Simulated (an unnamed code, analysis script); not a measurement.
## NbCrP: which texture of moments is lowest

Aim: rank collinear and non-collinear patterns of moments in one cell of NbCrP.

Main program and level: unnamed code; PBE, PAW set soft_1.

## Step 1: Set-up

Symmetry: Pnma, No. 62, orthorhombic system. The conventional cell has a = 6.288 Å, b = 3.536 Å, c = 7.421 Å, α = 90.00°, β = 90.00°, γ = 90.00°. Nearest to Nb lie 5 P at 2.61 to 2.71 Å and 4 Cr at 2.83 to 2.86 Å. Nearest to Cr lie 4 P at 2.33 to 2.42 Å and 2 Cr at 2.69 Å and 4 Nb at 2.83 to 2.86 Å. P has 4 Cr at 2.33 to 2.42 Å and 5 Nb at 2.61 to 2.71 Å nearest. Farther neighbours are not listed.

The cell comes from the Materials Project, a database of computed structures, and the real compound, where it exists, may take another one.

The cell of this run holds 12 atoms, 4 of them with a starting moment; values «a cell» refer to the cell of the run in question.

## Step 2: Starting state

A collinear run comes first: it shows whether moments survive, and how large they are.

The input, input.yaml:

```yaml
crystal:
  lattice:
    - [0.0, -3.53608222, 0.0]
    - [-6.2884547106, 0.0, 0.0]
    - [0.0, 0.0, -7.4213666007]
  atoms:
    - { symbol: Nb, position: [0.75, 0.46994424, 0.17329422] }
    - { symbol: Nb, position: [0.75, 0.96994424, 0.32670578] }
    - { symbol: Nb, position: [0.25, 0.03005576, 0.67329423] }
    - { symbol: Nb, position: [0.25, 0.53005576, 0.82670577] }
    - { symbol: Cr, position: [0.25, 0.64297844, 0.43779338], spin: 2.5 }
    - { symbol: Cr, position: [0.75, 0.85702156, 0.93779338], spin: 2.5 }
    - { symbol: Cr, position: [0.25, 0.14297844, 0.06220662], spin: 2.5 }
    - { symbol: Cr, position: [0.75, 0.35702156, 0.56220662], spin: 2.5 }
    - { symbol: P, position: [0.75, 0.73009268, 0.62941959] }
    - { symbol: P, position: [0.75, 0.23009268, 0.87058041] }
    - { symbol: P, position: [0.25, 0.26990732, 0.37058041] }
    - { symbol: P, position: [0.25, 0.76990732, 0.12941959] }
magnetization:
  spin_polarized: true
kpoints:
  mp_grid: { grid: [6, 4, 4] }
hamiltonian:
  xc: pbe
  pseudopotentials: { kind: paw, paw: { folder: soft_1 } }
scf:
  occupations: { method: fermi_dirac, width: 0.05 }
  max_iter: 120
  convergence: { dr2_threshold: 1.0e-08 }
  lower_state_search: "off"
output:
  write_density: true
  write_potential: true
  elf: true
  volumetric_format: npy
```

The run is started by

```bash
$ dft run input.yaml --threads 2 --pin off --max-ram 5632MiB --backend cpu --events-out ev --progress --plain --runs-dir out
```

Numbers of over 12 decimals in the logs are rounded to 6 here.

The program printed:

```text
Engine: dft, x86_64-unknown-linux-gnu
Pseudopotentials: kind: paw
Pseudopotential: Nb, paw, valence charge 13, recommended cutoff 420 eV (normal), soft_1/Nb.paw
Pseudopotential: Cr, paw, valence charge 14, recommended cutoff 420 eV (normal), soft_1/Cr.paw
Pseudopotential: P, paw, valence charge 5, recommended cutoff 420 eV (normal), soft_1/P.paw
Functional definition: PBE
  parameter kappa = 0.804
  parameter beta = 0.066725
  exchange = pbe_x(kappa = kappa, mu = beta*pi^2/3)
  correlation = pbe_c(beta = beta)
Crystal: 12 atoms, lattice volume = 165.025 Å³
Basis set: ecut = 420 eV, 3215 PW (Γ)
Bands: 83, of which v1, the nominal top of the filled ones, is band 64 counted from 1 (63 counted from 0)
Symmetry: 8 space group operations
Space group: Pnma (ITA 62), of the structure as read, at distance tolerance 5.5e-5 Å
Magnetic group: BNS 62.441 (UNI 539), of the structure as read, at distance tolerance 5.5e-5 Å
k-points: 36 of 96
Non-local potential: Nb, projectors of the file, l = 0: 3, l = 1: 2, l = 2: 2, l = 3: 1
Non-local potential: Cr, projectors of the file, l = 0: 3, l = 1: 2, l = 2: 3, l = 3: 1
Non-local potential: P, projectors of the file, l = 0: 2, l = 1: 2, l = 2: 1
PAW form: soft (Blöchl's): semilocal exchange-correlation on the pseudo side does not see the compensation charge
PAW one-centre angular grid: Nb, 590 points (default); XC on 64 Gauss nodes
PAW one-centre angular grid: Cr, 590 points (default); XC on 64 Gauss nodes
PAW one-centre angular grid: P, 110 points (default); XC on 64 Gauss nodes
Initial density: superposition of atomic densities (chi_scale 0.1, normalization cell)
Starting moments: Σ|m| = 10 μB on 4 of 12 sites
Initial wavefunctions: pseudopotential atomic-orbital guess
Functional: x = pbe(κ = 0.804, μ = 0.219515), c = pbe(β = 0.066725)
SCF iter   1: F=—  HF=-34760.919812 eV  |F-HF|=—  |Δ(HF+E_count)|=         —  Δρ=1.39e-1 (↑1.39e-1 ↓4.12e-2)  dr2=4.47e1  dr2_m=6.77e0  M=5.814 μB ∫|m|=6.361 μB  β_m=0.30  ethr=3.10e-3  ⟨swp⟩=6.2  Hψ=23610  notcnv=0  defer=1
preconditioner: auto → Kerker (q_TF=auto, 2.615 Å⁻¹)  [metal: Δε(μ)=0.007 eV  Ē_g=7.029 eV  σ=0.050 eV  W_gap=0.03  n_scr=44 (ndim 8)  ℏωp=23.1 eV  f_vac=0.000  D(μ)=9.66/eV (n_scr^D=94)]
spin=Collinear: Kerker preconditioning applied to the charge; magnetization (m = ρ↑ − ρ↓) channel mixes plain (no charge-response kernel on spin).
SCF iter   2: F=—  HF=-34754.822852 eV  |F-HF|=—  |Δ(HF+E_count)|=    6.10e0  Δρ=4.70e-2 (↑4.14e-2 ↓4.70e-2)  dr2=1.47e1  dr2_m=1.22e0  M=6.823 μB ∫|m|=7.516 μB  β_m=0.30  ethr=3.10e-3  ⟨swp⟩=3.1  Hψ=13209  notcnv=0  defer=489
SCF iter   3: F=—  HF=-34753.051677 eV  |F-HF|=—  |Δ(HF+E_count)|=    1.77e0  Δρ=4.26e-2 (↑4.26e-2 ↓2.64e-2)  dr2=5.18e0  dr2_m=1.00e0  M=6.523 μB ∫|m|=7.189 μB  β_m=0.30  ethr=3.10e-3  ⟨swp⟩=3.2  Hψ=9231  notcnv=0  defer=466
SCF iter   4: F=—  HF=-34751.760954 eV  |F-HF|=—  |Δ(HF+E_count)|=    1.29e0  Δρ=1.84e-2 (↑1.59e-2 ↓1.84e-2)  dr2=2.33e-1  dr2_m=3.63e-1  M=6.625 μB ∫|m|=7.358 μB  β_m=0.30  ethr=3.10e-3  ⟨swp⟩=3.4  Hψ=11161  notcnv=0  defer=457
SCF iter   5: F=—  HF=-34751.842950 eV  |F-HF|=—  |Δ(HF+E_count)|=   8.20e-2  Δρ=1.46e-2 (↑1.46e-2 ↓1.26e-2)  dr2=9.99e-2  dr2_m=2.62e-1  M=6.495 μB ∫|m|=7.202 μB  β_m=0.30  ethr=1.82e-4  ⟨swp⟩=3.2  Hψ=11273  notcnv=0  defer=417
SCF iter   6: F=—  HF=-34751.863105 eV  |F-HF|=—  |Δ(HF+E_count)|=   2.02e-2  Δρ=1.05e-2 (↑9.26e-3 ↓1.05e-2)  dr2=9.62e-3  dr2_m=1.47e-1  M=6.442 μB ∫|m|=7.153 μB  β_m=0.30  ethr=7.80e-5  ⟨swp⟩=2.1  Hψ=8526  notcnv=0  defer=417
SCF iter   7: F=—  HF=-34751.884908 eV  |F-HF|=—  |Δ(HF+E_count)|=   2.18e-2  Δρ=8.41e-3 (↑8.41e-3 ↓8.11e-3)  dr2=9.43e-4  dr2_m=1.03e-1  M=6.354 μB ∫|m|=7.056 μB  β_m=0.30  ethr=7.51e-6  ⟨swp⟩=2.1  Hψ=8694  notcnv=0  defer=415
SCF iter   8: F=—  HF=-34751.899529 eV  |F-HF|=—  |Δ(HF+E_count)|=   1.46e-2  Δρ=6.94e-3 (↑6.94e-3 ↓6.60e-3)  dr2=3.79e-4  dr2_m=6.92e-2  M=6.288 μB ∫|m|=6.980 μB  β_m=0.30  ethr=7.37e-7  ⟨swp⟩=2.0  Hψ=10361  notcnv=0  defer=415
SCF iter   9: F=—  HF=-34751.909223 eV  |F-HF|=—  |Δ(HF+E_count)|=   9.69e-3  Δρ=5.97e-3 (↑5.97e-3 ↓5.42e-3)  dr2=7.08e-4  dr2_m=4.90e-2  M=6.225 μB ∫|m|=6.907 μB  β_m=0.30  ethr=2.96e-7  ⟨swp⟩=2.1  Hψ=10304  notcnv=0  defer=415
SCF iter  10: F=—  HF=-34751.915621 eV  |F-HF|=—  |Δ(HF+E_count)|=   6.40e-3  Δρ=4.81e-3 (↑4.56e-3 ↓4.81e-3)  dr2=1.90e-4  dr2_m=3.32e-2  M=6.179 μB ∫|m|=6.849 μB  β_m=0.30  ethr=2.96e-7  ⟨swp⟩=2.4  Hψ=10040  notcnv=0  defer=415
Mixer restart at iter 10: flushing history
spin-set hold released at iteration 10 (site moments contracting): the magnetisation degrees of freedom join the quasi-Newton model from the next iteration; the mixer history was flushed
SCF iter  11: F=—  HF=-34751.920078 eV  |F-HF|=—  |Δ(HF+E_count)|=   4.46e-3  Δρ=4.17e-3 (↑4.17e-3 ↓3.92e-3)  dr2=1.33e-4  dr2_m=2.48e-2  M=6.129 μB ∫|m|=6.788 μB  β_m=0.40  ethr=1.49e-7  ⟨swp⟩=2.0  Hψ=10290  notcnv=0  defer=415
SCF iter  12: F=—  HF=-34751.932068 eV  |F-HF|=—  |Δ(HF+E_count)|=   1.20e-2  Δρ=3.17e-3 (↑6.49e-4 ↓3.17e-3)  dr2=3.15e-2  dr2_m=2.94e-3  M=5.995 μB ∫|m|=6.607 μB  β_m=0.44  ethr=1.04e-7  ⟨swp⟩=3.5  Hψ=12376  notcnv=0  defer=415
SCF iter  13: F=—  HF=-34751.931981 eV  |F-HF|=—  |Δ(HF+E_count)|=   8.66e-5  Δρ=6.56e-4 (↑6.56e-4 ↓4.89e-4)  dr2=1.34e-4  dr2_m=4.57e-4  M=5.842 μB ∫|m|=6.420 μB  β_m=0.72  ethr=1.04e-7  ⟨swp⟩=2.7  Hψ=12006  notcnv=0  defer=401
SCF iter  14: F=—  HF=-34751.932702 eV  |F-HF|=—  |Δ(HF+E_count)|=   7.21e-4  Δρ=4.35e-4 (↑4.35e-4 ↓2.85e-4)  dr2=5.98e-5  dr2_m=1.86e-4  M=5.808 μB ∫|m|=6.364 μB  β_m=0.86  ethr=1.04e-7  ⟨swp⟩=2.6  Hψ=11390  notcnv=0  defer=401
SCF iter  15: F=—  HF=-34751.933006 eV  |F-HF|=—  |Δ(HF+E_count)|=   3.04e-4  Δρ=8.28e-5 (↑8.28e-5 ↓3.79e-5)  dr2=6.26e-6  dr2_m=4.83e-6  M=5.760 μB ∫|m|=6.293 μB  β_m=0.93  ethr=4.67e-8  ⟨swp⟩=2.5  Hψ=10746  notcnv=0  defer=401
SCF iter  16: F=—  HF=-34751.933013 eV  |F-HF|=—  |Δ(HF+E_count)|=   6.47e-6  Δρ=3.32e-5 (↑3.32e-5 ↓9.42e-6)  dr2=3.05e-6  dr2_m=3.23e-7  M=5.754 μB ∫|m|=6.284 μB  β_m=0.92  ethr=4.89e-9  ⟨swp⟩=2.1  Hψ=10715  notcnv=0  defer=395
SCF iter  17: F=—  HF=-34751.933013 eV  |F-HF|=—  |Δ(HF+E_count)|=   2.09e-7  Δρ=7.11e-6 (↑7.11e-6 ↓2.99e-6)  dr2=5.50e-8  dr2_m=3.50e-8  M=5.755 μB ∫|m|=6.284 μB  β_m=0.96  ethr=2.38e-9  ⟨swp⟩=1.8  Hψ=6233  notcnv=0  defer=395
SCF iter  18: F=—  HF=-34751.933013 eV  |F-HF|=—  |Δ(HF+E_count)|=   3.04e-8  Δρ=1.53e-6 (↑1.05e-6 ↓1.53e-6)  dr2=1.31e-8  dr2_m=4.19e-10  M=5.755 μB ∫|m|=6.285 μB  β_m=0.98  ethr=4.29e-11  ⟨swp⟩=2.4  Hψ=9320  notcnv=0  defer=395
SCF iter  19: F=-34751.933013 eV  HF=-34751.933013 eV  |F-HF|=2.91e-11  |Δ(HF+E_count)|=  2.91e-11  Δρ=2.01e-7 (↑2.00e-7 ↓2.01e-7)  dr2=7.88e-11  dr2_m=3.48e-11  M=5.755 μB ∫|m|=6.285 μB  ethr=7.81e-12  ⟨swp⟩=9.9  Hψ=17743  notcnv=0
SCF 1 converged in 19 iterations: F = -34751.933013 eV  dr2 = 7.88e-11
  greatest PAW one-centre occupation: 1.000 electrons in one spin orbital (limit 2), on the Cr atom at site 7 (counted from 0), in its partial waves of l = 0
SCF converged after 19 iterations
Magnetization: 5.7551 μB (66.8775 up, 61.1225 down)
Absolute magnetization: 6.3087 μB (∫|ρ↑−ρ↓|, with the PAW one-centre terms)
Spin contamination: 0.2231 ħ² per cell (⟨S²⟩ above its minimum at these occupations)
Per-site moments (μB) at R_I (Å): [(-0.00808941, 1.074888), (-0.00808941, 1.074888), (-0.00808941, 1.074888), (-0.00808941, 1.074888), (1.270012, 0.962860), (1.270012, 0.962860), (1.270012, 0.962860), (1.270012, 0.962860), (-0.00805729, 0.962860), (-0.00805729, 0.962860), (-0.00805729, 0.962860), (-0.00805729, 0.962860)]
Free energy (F): -34751.933013 eV
Harris-Foulkes:  -34751.933013 eV  (|F-HF|=2.91e-11)
Internal energy: -34751.851842 eV  (E = F + TS)
E sigma→0 (E₀):  -34751.892427 eV
Entropy (-TS):   -0.081171 eV (-6.764 meV/atom)
Fermi energy:    17.671487 eV
--- Per-component energies (eV) ---
  E_band       = -789.865535
  E_kinetic    = 3003.527515
  E_local      = -8397.732867  (includes V_loc(G=0)·N_el)
  E_nonlocal   = 675.380445
  E_hartree    = 3585.151884
  E_xc         = -1430.244090
  E_vxc        = -1653.402267  (∫ρ·V_xc dr)
  E_paw        = -19441.038199  (= ΣΔE_a)
  E_vpaw       = -1587.945916  (= ΣTr[D̂ρ^β])
  E_aug_tail   = 0.003691  (compensation charges beyond the density's cutoff)
  E_ewald      = -12746.900221
  E_smearing   = -0.081171  (= −TS)
  E_closure    = 0.000000  (closes the sum)
  Σ components = -34751.933013   (vs F -34751.933013, Δ=0.00e0)
--- Band table (eV; the first three rows and the last of 72) ---
  k-point 0 ↑: bands = [... 60 lower, 16.7031, 16.8845, 16.9279, 17.1819, 17.3359, 17.4033, 17.6319, 17.9440, ... 15 higher]
  k-point 1 ↑: bands = [... 60 lower, 16.7724, 16.8180, 16.8958, 17.1424, 17.6749, 17.7115, 17.7879, 17.8482, ... 15 higher]
  k-point 2 ↑: bands = [... 60 lower, 16.6734, 16.6734, 17.2537, 17.2537, 17.6590, 17.6590, 17.9344, 17.9344, ... 15 higher]
  k-point 35 ↓: bands = [... 60 lower, 18.2435, 18.2435, 18.2435, 18.2435, 18.7317, 18.7317, 18.7317, 18.7317, ... 15 higher]
```

It took 95 s on 2 threads of Intel Xeon at 2.70GHz, shared host; peak memory 0.93 GiB.

Spin moment in the atom's sphere by atom:

| atom | spin moment in the atom's sphere (μB) |
| --- | --- |
| Nb1 | -0.01 |
| Nb2 | -0.01 |
| Nb3 | -0.01 |
| Nb4 | -0.01 |
| Cr5 | 1.27 |
| Cr6 | 1.27 |
| Cr7 | 1.27 |
| Cr8 | 1.27 |
| P9 | -0.01 |
| P10 | -0.01 |
| P11 | -0.01 |
| P12 | -0.01 |

Tables count atoms from 1; parts of the log count from 0.

The run ends ferromagnetic, with a net moment of 5.75 μB a cell. Only this order was typed.

Spin density in the bc plane at fractional x = 0.250, with atoms of Nb and Cr and P within 0.2 Å of it.

Ten even steps from '_' (0.0 e/Å³) to '@' (1.7 e/Å³), each cell a mean:
```
____..____________________________
__________________________________
__________________________________
__________________________________
__________________________________
__________________________________
__________________________________
__________________________________
__________________________________
____________________::::..________
__________________::**%%--..______
__________________::**##--..______
____________________..::..________
__________________________________
__________________________________
__________________________________
____....__________________________
__::++==..________________________
..==@@##::________________________
__::++--..________________________
```
Columns run along b (6.3 Å), rows up along c (7.4 Å). Atoms in or near the plane, at fractional coordinates: Nb at (0.03, 0.67), Nb at (0.53, 0.83), Cr at (0.64, 0.44), Cr at (0.14, 0.06), P at (0.27, 0.37), P at (0.77, 0.13).

Valence density in the bc plane at fractional x = 0.250, with atoms of Nb and Cr and P within 0.2 Å of it. It is the smooth field of the valence electrons, not physical close to the nuclei.

Ten steps, logarithmic in the rise over the least value, from '_' (0 e/Å³) to '@' (18 e/Å³), each cell a mean:
```
..--==--::____..::::........______
__......____..--++**==::__________
____________::++####**==..________
::::..______::++####**==..______..
++++--..____..==****++--______::==
##**++::______::--==--..____..--**
####++::________......______..==**
****==::____________________..--++
====::..__________..::::..____..--
..............__..--****++..______
____..::::::::..::**@@@@##--______
__..::::..::::::::**@@@@##--______
__..::::__..::::..--****++::______
__..::::::::::......::::::....____
____..::::::::..____....::::....__
__....::......______..::::::::::..
..--++==::..________..::::..::::..
--**%%##==..________..::..__::::::
==%%@@@@**..________..::::::::::..
--**%%##==..________....::::::....
```
Columns run along b (6.3 Å), rows up along c (7.4 Å). Atoms in or near the plane, at fractional coordinates: Nb at (0.03, 0.67), Nb at (0.53, 0.83), Cr at (0.64, 0.44), Cr at (0.14, 0.06), P at (0.27, 0.37), P at (0.77, 0.13).

ELF in the bc plane at fractional x = 0.250, with atoms of Nb and Cr and P within 0.2 Å of it. It is the smooth field of the valence electrons, not physical close to the nuclei.

Ten even steps from '_' (0.02) to '@' (0.88), each cell a mean:
```
..::--::..::--::::::..::==++++==--
--::....::::::==####++::::--------
::::::----::::##**++##==::------::
::::..::::..::##**--##++::----....
####==..::::..++######--..::::::++
++####::::--..::==++--....::..==%%
--++##--::----::::::::::::::..++%%
####++::::----------::::::--::--##
++==::::====------........::::::==
....--++##**++==..::++++--..----::
--==##%%######++..==%%@@**::::==--
==**%%++....####::==%%@@**::::====
--**%%==____**##--::++++--::------
--++%%##----####==..::::::==++==--
--==**##%%%%##++----==++##%%##**==
--::::--++**++==--==**%%##**####++
::::--::::--==--::==####::__--%%++
::++%%**--::------++####..__--%%++
::##@@%%==..--==--==##%%++--**##--
::++%%**--..----::::--**######**--
```
Columns run along b (6.3 Å), rows up along c (7.4 Å). Atoms in or near the plane, at fractional coordinates: Nb at (0.03, 0.67), Nb at (0.53, 0.83), Cr at (0.64, 0.44), Cr at (0.14, 0.06), P at (0.27, 0.37), P at (0.77, 0.13).

## Step 3: Mesh refined

Levels at the Fermi energy are partly filled, so moments and energy differences can hang on the k-mesh, and the state is solved again on a denser one.

The input, input.yaml:

```yaml
crystal:
  lattice:
    - [0.0, -3.53608222, 0.0]
    - [-6.2884547106, 0.0, 0.0]
    - [0.0, 0.0, -7.4213666007]
  atoms:
    - { symbol: Nb, position: [0.75, 0.46994424, 0.17329422] }
    - { symbol: Nb, position: [0.75, 0.96994424, 0.32670578] }
    - { symbol: Nb, position: [0.25, 0.03005576, 0.67329423] }
    - { symbol: Nb, position: [0.25, 0.53005576, 0.82670577] }
    - { symbol: Cr, position: [0.25, 0.64297844, 0.43779338], spin: 1.27 }
    - { symbol: Cr, position: [0.75, 0.85702156, 0.93779338], spin: 1.27 }
    - { symbol: Cr, position: [0.25, 0.14297844, 0.06220662], spin: 1.27 }
    - { symbol: Cr, position: [0.75, 0.35702156, 0.56220662], spin: 1.27 }
    - { symbol: P, position: [0.75, 0.73009268, 0.62941959] }
    - { symbol: P, position: [0.75, 0.23009268, 0.87058041] }
    - { symbol: P, position: [0.25, 0.26990732, 0.37058041] }
    - { symbol: P, position: [0.25, 0.76990732, 0.12941959] }
magnetization:
  spin_polarized: true
kpoints:
  mp_grid: { grid: [11, 6, 5] }
hamiltonian:
  xc: pbe
  pseudopotentials: { kind: paw, paw: { folder: soft_1 } }
scf:
  occupations: { method: fermi_dirac, width: 0.05 }
  max_iter: 120
  convergence: { dr2_threshold: 1.0e-08 }
  lower_state_search: "off"
basis:
  ecutwfc: 420.0
checkpoint:
  read: start
  write: ck
  compress: false
  write_wavefunctions: false
  write_every: 100000
```

The run is started by

```bash
$ dft run input.yaml --threads 4 --pin off --max-ram 11264MiB --backend cpu --events-out ev --progress --plain --runs-dir out
```

The program printed:

```text
[...]
Free energy (F): -34751.935651 eV
[...]
Internal energy: -34751.854446 eV  (E = F + TS)
E sigma→0 (E₀):  -34751.895049 eV
Entropy (-TS):   -0.081205 eV (-6.767 meV/atom)
Fermi energy:    17.679262 eV
[...]
[key lines of the parts left out:]
SCF converged after 7 iterations
Magnetization: 5.7442 μB (66.8721 up, 61.1279 down)
```

Run time: 34 s. Hardware: 4 threads; peak memory 1.5 GiB; 2.1 min of CPU time.

Spin moment in the atom's sphere by atom:

| atom | spin moment in the atom's sphere (μB) |
| --- | --- |
| Nb1 | -0.01 |
| Nb2 | -0.01 |
| Nb3 | -0.01 |
| Nb4 | -0.01 |
| Cr5 | 1.27 |
| Cr6 | 1.27 |
| Cr7 | 1.27 |
| Cr8 | 1.27 |
| P9 | -0.01 |
| P10 | -0.01 |
| P11 | -0.01 |
| P12 | -0.01 |

The run ends ferromagnetic, with a net moment of 5.74 μB a cell, against 5.75 μB on the first mesh.

Signs and angles in the names of the patterns follow the order of the magnetic atoms in the input, which need not be their order in space.

In the spinor runs that follow the search for lower states is off.

(Part 1 of 2 ends here.)

[Logs and program files are shortened in this print: banners, set-up blocks, solver, clock and traceback lines can be left out without a mark of their own.]

[Logs are printed without paths, hosts, clocks, repeated set-up lines and the standing remarks that a program may print on its own settings, such as how far it seeks lower states.]

[Hosts, paths, dates, database ids (printed as entryN), source tags and the programs' standing remarks are cut or masked in the printed files.]
